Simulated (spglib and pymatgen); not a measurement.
Total pair distribution g(r) of the ideal crystal, all pairs weighted alike, broadened by a Gaussian of σ = 0.08 Å:

(r (Å), g(r)): (0.7, 0.00); (0.8, 0.18); (0.9, 2.12); (1.0, 5.47); (1.1, 3.01); (1.2, 0.35); (1.3, 0.01); (1.4, 0.01); (1.5, 0.38); (1.6, 2.23); (1.7, 2.79); (1.8, 0.74); (1.9, 0.04); (2.0, 0.00); (2.1, 0.00); (2.2, 0.01); (2.3, 0.18); (2.4, 0.66); (2.5, 0.52); (2.6, 0.23); (2.7, 1.21); (2.8, 2.18); (2.9, 0.83); (3.0, 0.07); (3.1, 0.00); (3.2, 0.07); (3.3, 0.51); (3.4, 1.16); (3.5, 1.53); (3.6, 2.18); (3.7, 3.27); (3.8, 2.56); (3.9, 0.93); (4.0, 0.22); (4.1, 0.15); (4.2, 0.48); (4.3, 0.66); (4.4, 1.22); (4.5, 1.47); (4.6, 0.85); (4.7, 0.38); (4.8, 0.77); (4.9, 0.62); (5.0, 0.56); (5.1, 1.48); (5.2, 2.06); (5.3, 0.86); (5.4, 0.23); (5.5, 0.32); (5.6, 0.51); (5.7, 1.16); (5.8, 1.29); (5.9, 0.99); (6.0, 0.42)

### Question
Pick the candidate that matches the pair distribution.
(A) ReH8(NCl3)2, Fm-3m (No. 225), a = b = c = 10.0167 Å, α = β = γ = 90.00°
(B) SnH8(NCl3)2, Fm-3m (No. 225), a = b = c = 10.1368 Å, α = β = γ = 90.00°
(C) K2SnH12N6, R-3, hexagonal axes (No. 148), a = b = 6.5414 Å, c = 20.1162 Å, α = β = 90.00°, γ = 120.00°
(D) SnH6(NF2)2, P2₁/c (No. 14), a = 5.2462 Å, b = 6.3835 Å, c = 8.4629 Å, α = γ = 90.00°, β = 113.73°

### Answer
B, SnH8(NCl3)2, Fm-3m (No. 225), a = b = c = 10.1368 Å, α = β = γ = 90.00°

Other candidates: K2SnH12N6, DFT-relaxed, Materials Project mp-643371; SnH6(NF2)2, DFT-relaxed, Materials Project mp-863000; ReH8(NCl3)2, DFT-relaxed, Materials Project mp-632724.

The structure is the DFT-relaxed one (GGA, GGA+U or r2SCAN) of Materials Project entry mp-696275. Worked out with spglib and pymatgen to 0.01 Å.
